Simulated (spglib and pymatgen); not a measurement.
Total pair distribution g(r) of the ideal crystal, all pairs weighted alike, broadened by a Gaussian of σ = 0.08 Å:

(r (Å), g(r)): (2.2, 0.00); (2.3, 0.01); (2.4, 0.22); (2.5, 0.94); (2.6, 2.17); (2.7, 2.60); (2.8, 1.00); (2.9, 0.10); (3.0, 0.04); (3.1, 0.60); (3.2, 2.27); (3.3, 2.12); (3.4, 0.85); (3.5, 0.97); (3.6, 1.45); (3.7, 2.16); (3.8, 2.14); (3.9, 1.43); (4.0, 1.75); (4.1, 1.09); (4.2, 0.42); (4.3, 0.43); (4.4, 1.12); (4.5, 1.26); (4.6, 0.64); (4.7, 0.64); (4.8, 0.89); (4.9, 0.49); (5.0, 0.14); (5.1, 0.27); (5.2, 0.67); (5.3, 0.98); (5.4, 1.06); (5.5, 0.60); (5.6, 0.29); (5.7, 0.52); (5.8, 0.79); (5.9, 1.28); (6.0, 1.91)

**Question.** Which structure gives this pair distribution?
A. KFeCl3, Pnma (No. 62), a = 8.8623 Å, b = 3.8908 Å, c = 14.2964 Å, α = β = γ = 90.00°
B. KCdCl3, Pnma (No. 62), a = 8.8506 Å, b = 4.0137 Å, c = 14.6107 Å, α = β = γ = 90.00°
C. K3ClO, Pnma (No. 62), a = 7.3120 Å, b = 10.2299 Å, c = 7.1619 Å, α = β = γ = 90.00°
D. Cd3AsCl3, Pnma (No. 62), a = 13.2942 Å, b = 8.1317 Å, c = 7.1188 Å, α = β = γ = 90.00°

**Answer.** B, KCdCl3, Pnma (No. 62), a = 8.8506 Å, b = 4.0137 Å, c = 14.6107 Å, α = β = γ = 90.00°

Other candidates: Cd3AsCl3, DFT-relaxed, Materials Project mp-27899; KFeCl3, DFT-relaxed, Materials Project mp-23538; K3ClO, DFT-relaxed, Materials Project mp-572291.

The structure is the DFT-relaxed one (GGA, GGA+U or r2SCAN) of Materials Project entry mp-23442. By spglib and pymatgen, symprec 0.01 Å.
